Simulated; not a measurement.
# Photoemission of amorphous SiCO, part 5 of 7

Aim: make a small model of amorphous SiCO and see how disorder spreads its core levels and valence spectrum.

DFT, LDA, plane-wave PAW, default files, scalar-relativistic.

So far. Step 5 (Dynamics at 300 K): Beyond half the shortest lattice vector, 4.2 Å, g(r) counts periodic images.

### 6. Relaxation

The quenched cell is relaxed to a local minimum.

Contents of input.yaml:

```yaml
crystal:
  lattice:
    - [8.400328157, 0.0, 0.0]
    - [0.0, 8.400328157, 0.0]
    - [0.0, 0.0, 8.400328157]
  atoms:
    - { symbol: Si, position: [0.3784795055, 0.3492685009, 0.2445592627] }
    - { symbol: Si, position: [0.4222113472, 0.9572402148, 0.3988781634] }
    - { symbol: Si, position: [0.6675632053, 0.330300241, 0.7330071062] }
    - { symbol: Si, position: [0.1693963564, 0.0942111624, 0.7472976264] }
    - { symbol: Si, position: [0.8077698098, -0.0951678835, 0.2440057451] }
    - { symbol: Si, position: [0.0632056618, 0.0647740268, 0.4867939442] }
    - { symbol: Si, position: [0.5803092559, 0.5067419606, 0.0235700355] }
    - { symbol: Si, position: [0.9190120537, 0.4835388375, 0.5609901224] }
    - { symbol: Si, position: [0.3765896373, 0.2262787739, 0.8987885609] }
    - { symbol: Si, position: [0.6349224057, 0.9066002399, 0.8938716066] }
    - { symbol: Si, position: [0.5479922191, 0.7333461217, 0.5742846958] }
    - { symbol: Si, position: [0.8255544982, 0.7454640658, 0.499198247] }
    - { symbol: Si, position: [0.2509070749, 0.8278701815, 0.8148913912] }
    - { symbol: Si, position: [0.8661473088, 0.734767862, 0.0341175939] }
    - { symbol: O, position: [0.5131070443, 0.5319810929, 0.5359137445] }
    - { symbol: O, position: [0.2123130329, 0.7754667275, 0.0003716584] }
    - { symbol: O, position: [0.1485304114, 0.7054501294, 0.7012954189] }
    - { symbol: O, position: [0.2370906521, 1.002429465, 0.4219818017] }
    - { symbol: O, position: [0.1316204346, 0.1709510337, 0.0929040214] }
    - { symbol: O, position: [0.8990442462, 0.1381557907, 0.9582850069] }
    - { symbol: O, position: [0.1099356116, 0.5699404367, 0.132030066] }
    - { symbol: O, position: [0.77681467, 0.5616523421, 1.034618743] }
    - { symbol: O, position: [0.4898265103, 0.4980806001, 0.1851625838] }
    - { symbol: O, position: [0.8179748192, 0.8371267781, 0.872414981] }
    - { symbol: O, position: [0.5407570703, 0.1213387994, 0.4346995679] }
    - { symbol: O, position: [0.8515789255, 0.3973909936, 0.7332028499] }
    - { symbol: O, position: [0.4796001116, 0.9327618504, 0.2017501492] }
    - { symbol: O, position: [-0.1580096267, 0.2572855585, 0.3261389738] }
    - { symbol: C, position: [0.5472313511, 0.3441790568, 0.8977322326] }
    - { symbol: C, position: [0.5062891431, 0.6632686629, 0.9120600682] }
    - { symbol: C, position: [0.4747993544, 0.770536874, 0.7968512413] }
    - { symbol: C, position: [0.8987468955, -0.0634309215, 0.4239567168] }
    - { symbol: C, position: [0.6213640055, 0.9243513107, 0.1378324989] }
    - { symbol: C, position: [-0.0590826664, 0.2846075771, 0.4166705187] }
    - { symbol: C, position: [0.5279962749, 0.2764906524, 0.4111903127] }
    - { symbol: C, position: [0.0909157456, 0.6716785595, 0.0391056954] }
    - { symbol: C, position: [0.0433278197, 0.1292761856, -0.0403345704] }
    - { symbol: C, position: [0.5597614394, 0.3817301056, 0.5347899004] }
    - { symbol: C, position: [0.2157347574, 0.5120068659, 0.4982612262] }
    - { symbol: C, position: [0.275263166, 0.2408441516, 0.0800833546] }
    - { symbol: C, position: [0.2354768963, 0.4010327511, 0.400645767] }
    - { symbol: C, position: [0.1099002539, 0.5957872291, 0.5956296281] }
kpoints:
  mp_grid: { grid: [2, 2, 2] }
scf:
  occupations: { method: fermi_dirac, width: 0.03 }
  n_extra_bands: 29
hamiltonian:
  xc: lda
  pseudopotentials: { kind: paw }
output:
  forces: true
relax:
  f_tol: 0.05
  max_steps: 60
```

Run with:

```console
> dft run input.yaml --threads 8 --pin off --max-ram 40960MiB --backend cuda --events-out ev --progress --plain --runs-dir out
```

Numbers of over 12 decimals in the logs are rounded to 6 here.

The program printed:

```text
[...]
Crystal: 42 atoms, lattice volume = 592.773 Å³
Basis set: ecut = 420 eV, 11633 PW (Γ)
Bands: 127, of which v1, the nominal top of the filled ones, is band 98 counted from 1 (97 counted from 0)
Symmetry: 1 space group operations
[...]
k-points: 8
[...]
SCF iter   1: F=—  HF=-19674.287478 eV  |F-HF|=—  |Δ(HF+E_count)|=         —  Δρ=1.23e-2  dr2=1.06e0  ethr=1.77e-3  ⟨swp⟩=7.9  Hψ=5151  notcnv=0  defer=93
[...]
SCF iter   2: F=—  HF=-19674.172194 eV  |F-HF|=—  |Δ(HF+E_count)|=   1.15e-1  Δρ=9.94e-3  dr2=6.11e-1  ethr=5.41e-4  ⟨swp⟩=3.0  Hψ=2087  notcnv=0  defer=155
[...]
SCF iter   8: F=-19674.014284 eV  HF=-19674.014305 eV  |F-HF|=2.08e-5  |Δ(HF+E_count)|=   2.06e-5  Δρ=6.86e-5  dr2=2.84e-5  ethr=3.19e-8  ⟨swp⟩=3.0  Hψ=4036  notcnv=0
SCF 1 converged in 8 iterations: F = -19674.014284 eV  dr2 = 2.84e-5
[...]
relax step   1: F+E_penalty+E_count = -19674.01428373 eV  Δ(F+E_penalty+E_count) = +0.000e0 eV  max|allowed force component| = 3.372e0 eV/Å  Δτ_max = 0.0000 Å  (8 SCF iters, dr2 threshold 6.25e-5 eV, accepted)
[...]
SCF 2 converged in 8 iterations: F = -19675.874807 eV  dr2 = 5.78e-5
[...]
relax step   2: F+E_penalty+E_count = -19675.87480662 eV  Δ(F+E_penalty+E_count) = -1.861e0 eV  max|allowed force component| = 2.278e0 eV/Å  Δτ_max = 0.1949 Å  (8 SCF iters, dr2 threshold 1.00e-4 eV, accepted)
[...]
SCF 3 converged in 9 iterations: F = -19676.684460 eV  dr2 = 3.18e-5
[...]
relax step   3: F+E_penalty+E_count = -19676.68445960 eV  Δ(F+E_penalty+E_count) = -8.097e-1 eV  max|allowed force component| = 2.095e0 eV/Å  Δτ_max = 0.1959 Å  (9 SCF iters, dr2 threshold 1.00e-4 eV, accepted)
[...]
relax step   8: F+E_penalty+E_count = -19677.51341904 eV  Δ(F+E_penalty+E_count) = -5.777e-2 eV  max|allowed force component| = 1.035e0 eV/Å  Δτ_max = 0.1846 Å  (8 SCF iters, dr2 threshold 6.72e-5 eV, accepted)
[...]
relax step  13: F+E_penalty+E_count = -19679.09728210 eV  Δ(F+E_penalty+E_count) = -4.021e-1 eV  max|allowed force component| = 8.321e-1 eV/Å  Δτ_max = 0.2000 Å  (6 SCF iters, dr2 threshold 1.00e-4 eV, accepted)
[...]
relax step  18: F+E_penalty+E_count = -19679.29153316 eV  Δ(F+E_penalty+E_count) = +1.173e-2 eV  max|allowed force component| = 5.100e-1 eV/Å  Δτ_max = 0.0637 Å  (8 SCF iters, dr2 threshold 3.52e-6 eV, rejected (line search))
[...]
relax step  23: F+E_penalty+E_count = -19679.31685993 eV  Δ(F+E_penalty+E_count) = -2.212e-3 eV  max|allowed force component| = 6.082e-2 eV/Å  Δτ_max = 0.0195 Å  (8 SCF iters, accepted)
[...]
SCF 26 converged in 9 iterations: F = -19679.301663 eV  dr2 = 5.42e-6
[...]
relax step  28: F+E_penalty+E_count = -19679.33088411 eV  Δ(F+E_penalty+E_count) = -6.091e-3 eV  max|allowed force component| = 1.219e-1 eV/Å  Δτ_max = 0.1000 Å  (8 SCF iters, dr2 threshold 3.26e-6 eV, accepted)
[...]
SCF 31 converged in 10 iterations: F = -19679.337520 eV  dr2 = 9.17e-8
[...]
atom  23  O     -0.00229919    -0.01189082     0.00363012
  atom  24  O      0.00229534    -0.00107763     0.00288814
  atom  25  O      0.00146313    -0.00009526    -0.00654416
  atom  26  O     -0.00360804    -0.00372750    -0.00322271
  atom  27  O     -0.00499964     0.00034435     0.00558748
  atom  28  O     -0.00641548     0.01656640     0.00068270
  atom  29  C     -0.00050519     0.00674535     0.01029086
  atom  30  C      0.00117739    -0.00144520    -0.00287950
  atom  31  C     -0.00884113     0.00617878     0.00149700
  atom  32  C      0.00296968     0.00937097     0.00504838
  atom  33  C      0.01445367    -0.00386200    -0.00882681
  atom  34  C      0.01233592    -0.01630859    -0.00718284
  atom  35  C      0.00358889     0.00038654     0.00591304
  atom  36  C     -0.00157253     0.02051351     0.00000626
  atom  37  C     -0.00854585    -0.00417295    -0.00762476
  atom  38  C      0.00008965     0.00397516     0.00354455
  atom  39  C      0.00331150     0.00646030     0.01157997
  atom  40  C     -0.01506283     0.00374521     0.00884991
  atom  41  C     -0.00446303    -0.00246182     0.00234709
  atom  42  C     -0.02913600    -0.02163368    -0.00128699
  max |Σ_I F_I| component: 3.10e-4 eV/Å
--- Relaxed structure (32 steps of the walk, 30 accepted, 0 SCFs on fresh bases) ---
  F+E_penalty+E_count = -19679.33828528 eV   max|allowed force component| = 2.922e-2 eV/Å
  atoms:
    - { symbol: Si, position: [0.370483, 0.359666, 0.244859] }
    - { symbol: Si, position: [0.427799, 0.999193, 0.433580] }
    - { symbol: Si, position: [0.623968, 0.430325, 0.726208] }
    - { symbol: Si, position: [0.206098, 0.072729, 0.777665] }
    - { symbol: Si, position: [0.819624, -0.098005, 0.258130] }
    - { symbol: Si, position: [0.066450, 0.073349, 0.513599] }
    - { symbol: Si, position: [0.599804, 0.491000, 0.020892] }
    - { symbol: Si, position: [0.923622, 0.485871, 0.556766] }
    - { symbol: Si, position: [0.443985, 0.147712, 0.919291] }
    - { symbol: Si, position: [0.603179, 0.891990, 0.952355] }
    - { symbol: Si, position: [0.539111, 0.769444, 0.580130] }
    - { symbol: Si, position: [0.809703, 0.753817, 0.508419] }
    - { symbol: Si, position: [0.266286, 0.802580, 0.811186] }
    - { symbol: Si, position: [0.868026, 0.712686, 0.063143] }
    - { symbol: O, position: [0.474795, 0.596649, 0.498671] }
    - { symbol: O, position: [0.182075, 0.752816, -0.016994] }
    - { symbol: O, position: [0.170007, 0.705301, 0.671817] }
    - { symbol: O, position: [0.238027, 1.036410, 0.420043] }
    - { symbol: O, position: [0.165969, 0.164354, 0.101844] }
    - { symbol: O, position: [0.944991, 0.078368, 0.990822] }
    - { symbol: O, position: [0.095715, 0.503487, -0.054073] }
    - { symbol: O, position: [0.773936, 0.544779, 1.088725] }
    - { symbol: O, position: [0.480617, 0.499719, 0.170831] }
    - { symbol: O, position: [0.782330, 0.814131, 0.915436] }
    - { symbol: O, position: [0.515755, 0.166518, 0.491259] }
    - { symbol: O, position: [0.818877, 0.422945, 0.705686] }
    - { symbol: O, position: [0.477691, 0.963161, 0.245102] }
    - { symbol: O, position: [-0.122869, 0.252827, 0.318455] }
    - { symbol: C, position: [0.568539, 0.316747, 0.896105] }
    - { symbol: C, position: [0.552271, 0.602643, 0.841361] }
    - { symbol: C, position: [0.484276, 0.755487, 0.804523] }
    - { symbol: C, position: [0.911033, -0.067405, 0.455342] }
    - { symbol: C, position: [0.611930, 0.911230, 0.178067] }
    - { symbol: C, position: [-0.046100, 0.282696, 0.434521] }
    - { symbol: C, position: [0.477049, 0.316735, 0.437881] }
    - { symbol: C, position: [0.070552, 0.636359, -0.00813421] }
    - { symbol: C, position: [0.084124, 0.104530, -0.028482] }
    - { symbol: C, position: [0.519697, 0.442320, 0.531782] }
    - { symbol: C, position: [0.173604, 0.547254, 0.437716] }
    - { symbol: C, position: [0.320804, 0.203105, 0.093669] }
    - { symbol: C, position: [0.198773, 0.464644, 0.317328] }
    - { symbol: C, position: [0.115364, 0.587439, 0.583972] }
```

The job ended after 15 s (1 × NVIDIA GB200 with 8 threads of Arm Neoverse V2, shared host; peak memory 1.2 GiB; 55 s of CPU time).

Step by step:

```tsv
step	energy less that of the first step (eV)	largest force component (eV/Å)
1	0.0000	3.3716
3	-2.6702	2.0947
5	-3.2622	0.7983
7	-3.4414	0.5570
9	-3.6227	1.7126
11	-4.3804	2.1651
13	-5.0830	0.8321
15	-5.2212	0.4656
17	-5.2890	0.1259
19	-5.2946	0.0804
21	-5.2990	0.0686
23	-5.3026	0.0608
25	-5.3091	0.1314
27	-5.3105	0.1015
29	-5.3201	0.1590
31	-5.3232	0.0541
32	-5.3240	0.0292
```

The atoms that moved most (Å):

```tsv
atom	dx	dy	dz	length
O21	-0.119	-0.558	-1.563	1.664
C41	-0.308	0.534	-0.700	0.933
Si3	-0.366	0.840	-0.057	0.918
Si9	0.566	-0.660	0.172	0.886
C30	0.386	-0.509	-0.594	0.873
O15	-0.322	0.543	-0.313	0.705
O20	0.386	-0.502	0.273	0.690
C39	-0.354	0.296	-0.509	0.687
```

Numbers from this step:

- free energy: -19679.3383 eV
- energy at zero smearing: -19679.3271 eV
- smearing term TS: 0.02243 eV
- Fermi energy: 4.628 eV
- gap by band count: 0.07646 eV

The relaxation ends 127 meV an atom lower, with a largest force component of 0.029 eV/Å.

(Part 5 of 7 ends here.)

[Logs are printed without paths, hosts, clocks, repeated set-up lines and the standing remarks that a program may print on its own settings, such as how far it seeks lower states.]

[Hosts, paths, dates, database ids (printed as entryN), source tags and the programs' standing remarks are cut or masked in the printed files.]

[Maps of the electrostatic potential energy from the program leave out the sawtooth potential of an applied field or a dipole correction, so their vacuum need not be flat; work functions include it.]
